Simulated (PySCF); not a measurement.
Gas-phase reaction: SnH4 + C2H4 → SnH2 + C2H6

Computed with PySCF (xtb for GFN2) and rigid-rotor harmonic-oscillator thermochemistry at 1 bar. † marks an energy on the PBE0/def2-TZVP geometry and frequencies; other levels use their own. CCSD(T) freezes the core. All species are closed-shell singlets. B3LYP is the form with VWN-RPA correlation. Sn: scalar-relativistic def2 core potential, no spin-orbit coupling. SnH2: computed as isolated molecules; such fragments, hydroxides, amides, oligomers or adducts are transient or little studied in the gas. CCSD(T) isn't extrapolated to the basis-set limit; its ΔH°(298 K) is -56.1 kJ in def2-SVP and -45.0 kJ in def2-TZVPP. The harmonic model lacks anharmonicity and excited electronic states, which grow with temperature; levels with a mode under 35 cm⁻¹ are left out. Internal rotation in C2H6 is treated as a harmonic vibration of one conformer, which makes the entropy rough.

| level | ΔE electronic, kJ | ΔH°(298 K), kJ | ΔS°(298 K), J/K | ΔG°(1400 K), kJ |
|---|---|---|---|---|
| B3LYP/def2-TZVP† | -82 | -63 | 10 | -67 |
| CCSD(T)/def2-SVP† | -75 | -56 | 10 | -61 |
| GFN2-xTB | -205 | -186 | 11 | -192 |
| PBE/def2-TZVP† | -82 | -63 | 10 | -68 |
| PBE0/def2-TZVP | -82 | -63 | 10 | -68 |
ΔH° is lowest at GFN2-xTB and highest at CCSD(T)/def2-SVP†. No reference value is set beside these.
